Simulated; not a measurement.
# Ta(100) / 3 layers Pb(100) / Ta(100): resistance against film thickness

How does the resistance across the layers grow with the film in Ta(100) / 3 layers Pb(100) / Ta(100)?

Program: an electronic-structure code. Level of theory: plane-wave DFT, PBE, PAW files; ballistic transport by layer matching (Landauer), zero bias. Results are calculated unless marked as measured.

**1. The structure**

The cell holds 13 atoms: 10 Ta and 3 Pb. Cell: a = 3.303 Å, b = 3.303 Å, c = 24.966 Å, α = 86.2°, β = 86.2°, γ = 90.0°. It derives from Ta and Pb. Regions: lead, 10 atoms (10 Ta); films, 3 atoms (3 Pb). The structure is stacked along c, and the current runs across the ab planes.

**2. With 3 layers**

The film is laid into the lead at the lead's in-plane lattice, and the cell closes on the lead's own image. The mesh across the current, 22×22, is finer than the density's, because channels open and close sharply across the zone. Energies from -1 to 1 eV in steps of 0.036 eV cover the slope of the Fermi function at 300 K, so the program can form a conductance.

input.yaml reads:

```yaml
crystal:
  lattice:
    - [3.30256, 0.0, 0.0]
    - [0.0, 3.30256, 0.0]
    - [1.65128, 1.65128, 24.8570244424]
  atoms:
    - { symbol: Ta, position: [0.9833922197, 0.9833922197, 0.0332155605] }
    - { symbol: Ta, position: [0.4501766592, 0.4501766592, 0.0996466816] }
    - { symbol: Ta, position: [0.9169610987, 0.9169610987, 0.1660778027] }
    - { symbol: Ta, position: [0.3837455381, 0.3837455381, 0.2325089237] }
    - { symbol: Ta, position: [0.8505299776, 0.8505299776, 0.2989400448] }
    - { symbol: Pb, position: [0.3059481316, 0.3059481316, 0.3881037369] }
    - { symbol: Pb, position: [0.75, 0.75, 0.5] }
    - { symbol: Pb, position: [0.1940518684, 0.1940518684, 0.6118962631] }
    - { symbol: Ta, position: [0.6494700224, 0.6494700224, 0.7010599552] }
    - { symbol: Ta, position: [0.1162544619, 0.1162544619, 0.7674910763] }
    - { symbol: Ta, position: [0.5830389013, 0.5830389013, 0.8339221973] }
    - { symbol: Ta, position: [0.0498233408, 0.0498233408, 0.9003533184] }
    - { symbol: Ta, position: [0.5166077803, 0.5166077803, 0.9667844395] }
kpoints:
  mp_grid: { grid: [11, 11, 1] }
hamiltonian:
  xc: pbe
scf:
  occupations: { method: fermi_dirac, width: 0.1 }
output:
  transmission: { leads: [[0, 1]], kmesh: [22, 22], e_range: [-1.0, 1.0], de: 0.036 }
  write_potential: true
  write_density: true
  volumetric_format: npy
  elf: true
```

On the command line:

```bash
$ dft run input.yaml --threads 4 --pin off --max-ram 8192MiB --backend cpu --events-out ev --progress --plain --runs-dir out
```

Numbers of over 12 decimals in the logs are rounded to 6 here.

What it wrote:

```text
Warning: crystal.symmetry: narrowed to the stabiliser of the k-point mesh — unitary ops 16 → 4; excluded 12 operations that carry a point of the 11×11×1 mesh (shift [0, 0, 0]) off the mesh (the run samples exactly the mesh kpoints.mp_grid names, as under crystal.symmetry.detect: false, and its converged state has the mesh's symmetry, not the crystal's; ε∞, the Born charges and the force constants of a linear response (`dielectric:` by the response, `phonons.method: dfpt`) are averaged over those of the crystal's operations that the state keeps within a tolerance, where `mesh_tensors`, `unaveraged_element` or `gamma_mean_max_change_ev_ang2` stands beside them; [rest of the remark cut]
Engine: dft, aarch64-unknown-linux-gnu
Pseudopotentials: kind: paw
Pseudopotential: Ta, paw, valence charge 13, recommended cutoff 420 eV (normal), Ta.paw
Pseudopotential: Pb, paw, valence charge 14, recommended cutoff 420 eV (normal), Pb.paw
Functional definition: PBE
  parameter kappa = 0.804
  parameter beta = 0.066725
  exchange = pbe_x(kappa = kappa, mu = beta*pi^2/3)
  correlation = pbe_c(beta = beta)
Crystal: 13 atoms, lattice volume = 271.113 Å³
Basis set: ecut = 420 eV, 5367 PW (Γ)
Bands: 104, of which v1, the nominal top of the filled ones, is band 86 counted from 1 (85 counted from 0)
Symmetry: 4 space group operations
k-points: 36 of 121
Non-local potential: Ta, projectors of the file, l = 0: 3, l = 1: 2, l = 2: 2, l = 3: 1
Non-local potential: Pb, projectors of the file, l = 0: 2, l = 1: 2, l = 2: 2, l = 3: 2
PAW form: soft (Blöchl's): semilocal exchange-correlation on the pseudo side does not see the compensation charge
PAW one-centre angular grid: Ta, 590 points (default); XC on 64 Gauss nodes
PAW one-centre angular grid: Pb, 590 points (default); XC on 64 Gauss nodes
Initial density: superposition of atomic densities (neutral atoms: chi_scale 0, normalization atom), corrected by the library's trained network
Initial wavefunctions: pseudopotential atomic-orbital guess
Functional: x = pbe(κ = 0.804, μ = 0.219515), c = pbe(β = 0.066725)
SCF iter   1: F=—  HF=-135040.988840 eV  |F-HF|=—  |Δ(HF+E_count)|=         —  Δρ=1.68e-2  dr2=6.98e1  ethr=1.77e-3  ⟨swp⟩=7.6  Hψ=16514  notcnv=0  defer=26
preconditioner: auto → Kerker (q_TF=auto, 2.529 Å⁻¹)  [metal: Δε(μ)=0.010 eV  Ē_g=9.194 eV  σ=0.100 eV  W_gap=0.03  n_scr=76 (ndim 8)  ℏωp=21.6 eV  f_vac=0.000  D(μ)=11.63/eV (n_scr^D=106)]
SCF iter   2: F=—  HF=-135040.544755 eV  |F-HF|=—  |Δ(HF+E_count)|=   4.44e-1  Δρ=8.95e-3  dr2=2.42e1  ethr=1.77e-3  ⟨swp⟩=1.4  Hψ=4343  notcnv=0  defer=24
SCF iter   3: F=—  HF=-135040.319135 eV  |F-HF|=—  |Δ(HF+E_count)|=   2.26e-1  Δρ=2.30e-3  dr2=1.82e-1  ethr=1.77e-3  ⟨swp⟩=2.8  Hψ=4805  notcnv=0  defer=25
SCF iter   4: F=—  HF=-135040.314500 eV  |F-HF|=—  |Δ(HF+E_count)|=   4.63e-3  Δρ=7.50e-4  dr2=1.47e-1  ethr=1.06e-4  ⟨swp⟩=2.3  Hψ=4280  notcnv=0  defer=45
SCF iter   5: F=—  HF=-135040.313112 eV  |F-HF|=—  |Δ(HF+E_count)|=   1.39e-3  Δρ=1.77e-4  dr2=7.41e-4  ethr=8.52e-5  ⟨swp⟩=1.0  Hψ=3687  notcnv=0  defer=45
SCF iter   6: F=—  HF=-135040.313117 eV  |F-HF|=—  |Δ(HF+E_count)|=   4.72e-6  Δρ=6.33e-5  dr2=2.06e-4  ethr=4.31e-7  ⟨swp⟩=2.2  Hψ=4588  notcnv=0  defer=45
SCF iter   7: F=—  HF=-135040.313112 eV  |F-HF|=—  |Δ(HF+E_count)|=   4.89e-6  Δρ=1.53e-5  dr2=7.64e-6  ethr=1.20e-7  ⟨swp⟩=1.1  Hψ=3687  notcnv=0  defer=45
SCF iter   8: F=—  HF=-135040.313228 eV  |F-HF|=—  |Δ(HF+E_count)|=   1.17e-4  Δρ=3.01e-6  dr2=5.51e-8  ethr=5.81e-11  ⟨swp⟩=12.7  Hψ=16514  notcnv=0
SCF iter   9: F=-135040.313228 eV  HF=-135040.313228 eV  |F-HF|=1.58e-8  |Δ(HF+E_count)|=   1.28e-9  Δρ=9.25e-7  dr2=1.87e-8  ethr=3.20e-11  ⟨swp⟩=1.1  Hψ=8754  notcnv=0
SCF 1 converged in 9 iterations: F = -135040.313228 eV  dr2 = 1.87e-8
  greatest PAW one-centre occupation: 0.999 electrons in one spin orbital (limit 2), on the Ta atom at site 12 (counted from 0), in its partial waves of l = 0
transmission: 578 of 5719 steps passed
transmission: 1145 of 5719 steps passed
[...]
transmission: 5719 of 5719 steps passed
SCF converged after 9 iterations
Free energy (F): -135040.313228 eV
Harris-Foulkes:  -135040.313228 eV  (|F-HF|=1.58e-8)
Internal energy: -135039.836606 eV  (E = F + TS)
E sigma→0 (E₀):  -135040.074917 eV
Entropy (-TS):   -0.476622 eV (-36.663 meV/atom)
Fermi energy:    16.150481 eV
--- Per-component energies (eV) ---
  E_band       = -1265.349944
  E_kinetic    = 4526.539559
  E_local      = -16593.019338  (includes V_loc(G=0)·N_el)
  E_nonlocal   = 1196.804763
  E_hartree    = 7089.886192
  E_xc         = -2844.959939
  E_vxc        = -2435.747234  (∫ρ·V_xc dr)
  E_paw        = -115186.410972  (= ΣΔE_a)
  E_vpaw       = -2139.685849  (= ΣTr[D̂ρ^β])
  E_aug_tail   = 0.001640  (compensation charges beyond the density's cutoff)
  E_ewald      = -13228.678510
  E_smearing   = -0.476622  (= −TS)
  E_closure    = 0.000000  (closes the sum)
  Σ components = -135040.313228   (vs F -135040.313228, Δ=0.00e0)
--- Band table (eV; the first three rows and the last of 36) ---
  k-point 0: bands = [... 82 lower, 16.8212, 16.8358, 16.8360, 16.9309, 17.0800, 17.0801, 17.1386, 17.5382, ... 14 higher]
  k-point 1: bands = [... 82 lower, 16.6354, 16.6587, 16.7743, 16.8149, 16.9329, 17.1715, 17.3978, 17.6619, ... 14 higher]
  k-point 2: bands = [... 82 lower, 16.2592, 16.3861, 16.4257, 16.5968, 16.6346, 17.0870, 17.1460, 17.2938, ... 14 higher]
  k-point 35: bands = [... 82 lower, 15.0827, 15.2452, 15.2664, 15.7553, 15.9981, 16.0279, 16.4784, 16.7054, ... 14 higher]
--- Transmission ---
  basis      : 97 plane waves across, 43 finite elements along
  points     : 133, standing for a mesh of 22 x 22
  filling    : by the input's occupations and mesh, since the crystals that have channels conduct as metals do. If one of these is a semiconductor, that mesh has misplaced its level
  energies   : 56 from -1.000000 to 0.980000 eV about the Fermi level, 0.036000 eV apart; the leads are filled to 0.000000 eV, and channels, transmission and decay are at 0.008000 eV
  crystal 0  : Ta1, at the sites [0, 1], period 1.6513 Å, over 16.51 Å; its Hamiltonian steps by up to 31.4 meV: too much for a lead, lay more layers or, if its atoms are ordered, name the step of that order
    offset         : up to 0.0000 Å between an atom of the period and one for which it stands
    filled         : 5.5 meV over the level at which it is neutral
    channels       : 2.568182e0 a spin
    conductance    : 1.8229e15 S/m² at 300 K; may be off by some 0.0 % by where its bands' edges are placed, 3.9 % from the k-mesh, 0.4 % from the distance to neutral
    slowest decay  : 0.0739 /Å at (0.3636, 0.2727)
  junction   : crystal 0 to crystal 0, 0.70 to 23.90 Å
    transmission   : 5.831176e-1 a spin
    conductance    : 3.9364e14 S/m² at 300 K (3.9974e14 on every other point, 3.9335e14 on every other energy)
    error estimate : 0.1 % from the energy spacing and 0.0 % from band edges of the leads and from resonances (wavevectors taken as independent; lower de), 6.6 % from the k-mesh, 25.1 % from the steps of its leads' Hamiltonians or their offsets (lay more layers), 0.1 % from the distance to neutral
    resistance     : 1.9919e-3 Ω µm² beyond half of each lead's own
```

Wall time 7.7 min (4 threads of Arm Neoverse V2, shared host); peak memory 1.3 GiB.

In the SCF lines HF is the Harris–Foulkes energy and dr2 the Hartree energy of the density residual, in eV; the loop may stop once dr2 is under the threshold and the program's other checks hold. Hψ counts applications of the Hamiltonian.

Numbers from this step:

* free energy: -135040.3132 eV
* energy at zero smearing: -135040.0749 eV
* Fermi energy: 16.15 eV
* cell area: 10.91 Å²
* step of the lead's potential: 31.4 meV
* ballistic conductance of the lead: 1.82e15 S/m²
* estimated errors of the lead's conductance: 0, 3.9, 0.4 % (band edges, k-mesh, distance from neutral)
* lead conductance per cell: 2.566 G₀
* conductance of the junction: 3.94e14 S/m²
* junction conductance per cell: 0.5541 G₀
* estimated errors of the junction's conductance: 0.1, 0, 6.6, 25.1, 0.1 % (energy step, band edges, k-mesh, leads' steps, distance from neutral)
* area resistance that the stack adds (contact term taken off, spin by spin): 1.992 fΩ m²

Per spin. Transmission, zone mean against energy, zero at the Fermi level:

energy (eV), transmission, zone mean and a bar from the least value:
```
   -1.000      0.382 #################
   -0.964      0.360 ###############
   -0.892      0.312 ############
   -0.856      0.314 ############
   -0.784      0.362 ###############
   -0.748      0.373 ################
   -0.676      0.387 #################
   -0.640      0.446 #####################
   -0.568      0.445 #####################
   -0.532      0.453 #####################
   -0.460      0.455 #####################
   -0.424      0.425 ###################
   -0.352      0.505 #########################
   -0.316      0.501 #########################
   -0.244      0.502 #########################
   -0.208      0.511 #########################
   -0.136      0.514 #########################
   -0.100      0.542 ###########################
   -0.028      0.554 ############################
    0.008      0.583 ##############################
    0.080      0.510 #########################
    0.116      0.462 ######################
    0.188      0.446 #####################
    0.224      0.410 ##################
    0.296      0.345 ##############
    0.332      0.313 ############
    0.404      0.280 ##########
    0.440      0.274 #########
    0.512      0.251 ########
    0.548      0.248 ########
    0.620      0.211 #####
    0.656      0.207 #####
    0.728      0.189 ####
    0.764      0.209 #####
    0.836      0.165 ##
    0.872      0.157 ##
    0.944      0.136 
    0.980      0.133
```

Per spin. Table of open channels, zone mean, lead by energy, zero at the Fermi level:

energy (eV), open channels, zone mean, lead and a bar from the least value:
```
   -1.000       2.20 ##################
   -0.892       2.09 ################
   -0.820       2.20 ##################
   -0.712       2.29 ###################
   -0.640       2.25 ##################
   -0.532       2.38 ####################
   -0.424       2.62 ########################
   -0.352       3.06 ##############################
   -0.244       3.01 #############################
   -0.136       2.77 ##########################
   -0.064       2.68 #########################
    0.008       2.57 #######################
    0.044       2.46 ######################
    0.116       2.34 ####################
    0.224       2.11 ################
    0.332       1.95 ##############
    0.404       1.82 ############
    0.512       1.66 ##########
    0.620       1.42 #######
    0.692       1.20 ####
    0.800       1.00 #
    0.872       1.01 #
    0.980       0.95
```

Transmission over k1 and k2. At 0.0080 eV from the Fermi level.

Ten even steps from '_' (0.00) to '@' (1.18):
```
------##____..##%%##%%@@%%##%%##..____##----
------%%____..##%%%%@@%%@@%%%%##..____%%----
####%%________--##%%******%%##--________%%##
..________..++==++##==--==##++==++..________
________..==**####::______::####**==..______
......__++**##@@**==--::--==**@@##**++__....
**####--==##@@@@++%%##**##%%++@@@@##==--####
%%%%%%##++##**++##==--==--==##++**##++##%%%%
####%%%%##::==%%==__%%..%%__==%%==::##%%%%##
%%%%@@**==__--##--%%______%%--##--__==**@@%%
@@@@%%**--__::**==..______..==**::__--**%%@@
%%%%@@**==__--##--%%______%%--##--__==**@@%%
####%%%%##::==%%==__%%..%%__==%%==::##%%%%##
%%%%%%##++##**++##==--==--==##++**##++##%%%%
**####--==##@@@@++%%##**##%%++@@@@##==--####
......__++**##@@**==--::--==**@@##**++__....
________..==**####::______::####**==..______
..________..++==++##==--==##++==++..________
####%%________--##%%******%%##--________%%##
------%%____..##%%%%@@%%@@%%%%##..____%%----
------##____..##%%##%%@@%%##%%##..____##----
------##..__..**%%##%%@@%%##%%**..__..##----
```
Columns: k1 (b1) from -0.5 to 0.455; rows upwards: k2 (b2) from -0.5 to 0.455.

Open channels over k1 and k2. At 0.0080 eV from the Fermi level.

Values, 12 rows by 16 columns, each cell a mean:
```
2.00 2.00 1.96 1.38 1.96 3.13 4.00 4.00 4.33 4.00 3.91 2.80 1.59 1.59 2.00 2.00
2.00 1.80 1.15 0.54 0.88 2.26 3.72 4.91 4.98 4.91 3.08 1.88 0.66 0.69 1.34 1.90
2.00 1.45 0.59 0.88 1.17 1.85 2.77 3.36 3.36 3.36 2.43 1.62 1.10 0.77 0.70 1.73
2.51 3.06 2.47 1.38 2.02 2.33 3.00 3.00 3.00 3.00 2.93 2.18 1.89 1.46 2.79 2.98
4.00 4.00 4.19 3.45 2.87 3.00 2.42 1.73 1.73 1.73 2.77 3.00 2.77 3.86 4.15 4.00
4.00 4.30 4.92 4.27 3.00 3.00 2.09 1.00 1.00 1.00 2.64 3.00 3.00 4.82 4.79 4.15
4.00 4.00 4.82 4.27 3.00 3.00 2.09 1.00 1.00 1.00 2.64 3.00 3.00 4.82 4.55 4.00
3.37 3.64 3.15 1.98 2.44 2.70 2.92 2.82 2.82 2.82 2.93 2.64 2.29 2.16 3.39 3.64
2.05 2.18 1.28 1.07 1.53 2.11 2.85 3.00 3.00 3.00 2.71 1.90 1.38 1.03 1.59 2.18
2.00 1.40 0.74 0.59 0.93 1.68 3.21 4.45 4.45 4.45 2.55 1.40 0.88 0.54 0.81 1.70
2.00 2.00 1.65 0.76 1.45 3.04 3.97 4.36 4.76 4.36 3.71 2.70 0.91 1.11 1.80 2.00
2.00 2.00 2.00 2.00 2.00 2.69 4.00 4.00 4.00 4.00 3.86 2.29 2.00 2.00 2.00 2.00
```
Columns: k1 (b1) from -0.5 to 0.455; rows upwards: k2 (b2) from -0.5 to 0.455.

Electrostatic potential energy in the ca plane at fractional y = 0.050, with atoms of Ta within 0.2 Å of it. With pseudopotentials it is smooth inside the atoms' cores, unlike the true potential.

Ten even steps from '0' (-27 eV) to '9' (18 eV), each cell a mean:
```
00037998400048999631258999999998778999987678
21258998510158999631258999999998657899999999
66689999754578999754468999999998657899999999
99999999988889889887789988899999878999999999
99999999999999878999999875579999999999986678
88999999999998878999999853368999999999841126
55689999888899888999999863258999999999720004
00158999754579999887899976579999999999720003
00037998510158999754578998899999999999851016
```
Columns run along c (16.0 Å, from fractional 0.02 to 0.66 of the cell; values clipped at the 3rd and 97th percentile), rows up along a (3.3 Å).

Valence density in the ca plane at fractional y = 0.050, with atoms of Ta within 0.2 Å of it. It is the smooth field of the valence electrons, not physical close to the nuclei.

Values in e/Å³, 5 rows by 16 columns, each cell a mean:
```
3.6 0.9 0.3 2.9 1.7 0.3 1.1 1.7 0.2 0.1 0.1 0.3 0.4 0.1 0.3 0.3
0.6 0.3 0.3 0.8 0.6 0.3 0.6 0.8 0.2 0.2 0.1 0.3 0.5 0.1 0.1 0.2
0.2 0.2 0.3 0.2 0.3 0.3 0.3 0.2 0.3 0.6 0.2 0.1 0.2 0.1 0.5 0.5
0.9 0.3 0.3 0.3 0.3 0.3 0.3 0.2 0.3 1.0 0.3 0.1 0.1 0.1 2.0 2.1
3.9 0.9 0.3 2.0 1.0 0.3 0.5 0.5 0.2 0.4 0.2 0.1 0.1 0.1 1.5 1.8
```
Columns run along c (16.0 Å, from fractional 0.02 to 0.66 of the cell), rows up along a (3.3 Å).

ELF in the ca plane at fractional y = 0.050, with atoms of Ta within 0.2 Å of it. It is the smooth field of the valence electrons, not physical close to the nuclei.

Values, 5 rows by 16 columns, each cell a mean:
```
0.62 0.37 0.33 0.63 0.48 0.44 0.40 0.54 0.23 0.25 0.17 0.33 0.36 0.21 0.32 0.34
0.28 0.34 0.38 0.34 0.31 0.39 0.31 0.34 0.26 0.29 0.19 0.33 0.37 0.20 0.23 0.32
0.39 0.42 0.30 0.42 0.37 0.18 0.36 0.28 0.32 0.38 0.30 0.25 0.30 0.23 0.37 0.35
0.33 0.34 0.37 0.29 0.32 0.20 0.38 0.34 0.33 0.39 0.35 0.18 0.17 0.29 0.32 0.29
0.59 0.37 0.36 0.54 0.39 0.40 0.29 0.26 0.29 0.36 0.29 0.24 0.26 0.27 0.35 0.31
```
Columns run along c (16.0 Å, from fractional 0.02 to 0.66 of the cell), rows up along a (3.3 Å).

The lead's potential steps by 31 meV from period to period, which the log calls too much for a lead. The program estimates the junction's conductance to 6.6 % from the k-mesh, 0.1 % from the leads' distance from neutral and 25 % from their steps; more lead layers would test the latter.

By hand: 1/G − 1/G_lead = 1/0.3936 − 1/1.823 = 1.99 fΩ m² with G in 10¹⁵ S/m².

[end of part 1 of 3]

[Logs are printed without paths, hosts, clocks, repeated set-up lines and the standing remarks that a program may print on its own settings, such as how far it seeks lower states.]

[Hosts, paths, dates, database ids (printed as entryN), source tags and the programs' standing remarks are cut or masked in the printed files.]
